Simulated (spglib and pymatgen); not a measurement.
Simulated powder pattern, Cu Kα, λ = 1.54184 Å (kinematic, ideal powder, no thermal factors, no anomalous dispersion; the 14 strongest lines at most, above 1 %, up to 2θ = 90°):

```json
[
 {"2θ (°)": "22.03", "I/Imax (%)": "58"},
 {"2θ (°)": "24.76", "I/Imax (%)": "100"},
 {"2θ (°)": "24.79", "I/Imax (%)": "64"},
 {"2θ (°)": "24.83", "I/Imax (%)": "46"},
 {"2θ (°)": "31.53", "I/Imax (%)": "92"},
 {"2θ (°)": "33.31", "I/Imax (%)": "30"},
 {"2θ (°)": "33.50", "I/Imax (%)": "23"},
 {"2θ (°)": "38.78", "I/Imax (%)": "66"},
 {"2θ (°)": "38.83", "I/Imax (%)": "63"},
 {"2θ (°)": "40.35", "I/Imax (%)": "22"},
 {"2θ (°)": "40.36", "I/Imax (%)": "46"},
 {"2θ (°)": "40.43", "I/Imax (%)": "24"},
 {"2θ (°)": "45.14", "I/Imax (%)": "23"},
 {"2θ (°)": "45.25", "I/Imax (%)": "33"}
]
```

Task: To which candidate does the pattern belong?
A. TaS2, R3m, hexagonal axes (No. 160), a = b = 3.3376 Å, c = 18.9852 Å, α = β = 90.00°, γ = 120.00°
B. Pm2S3, R-3c, hexagonal axes (No. 167), a = b = 7.1234 Å, c = 18.8175 Å, α = β = 90.00°, γ = 120.00°
C. PmS, Fm-3m (No. 225), a = b = c = 5.6970 Å, α = β = γ = 90.00°
D. PmS2, P2₁/c (No. 14), a = 8.0687 Å, b = 4.0168 Å, c = 8.0151 Å, α = γ = 90.00°, β = 90.11°

Result: D, PmS2, P2₁/c (No. 14), a = 8.0687 Å, b = 4.0168 Å, c = 8.0151 Å, α = γ = 90.00°, β = 90.11°

Other candidates: TaS2, DFT-relaxed, Materials Project mp-10014; Pm2S3, DFT-relaxed, Materials Project mp-863259; PmS, DFT-relaxed, Materials Project mp-1232235.

Coordinates from mp-1232276 of the Materials Project (computed, not measured). Analysis: spglib and pymatgen, 0.01 Å.
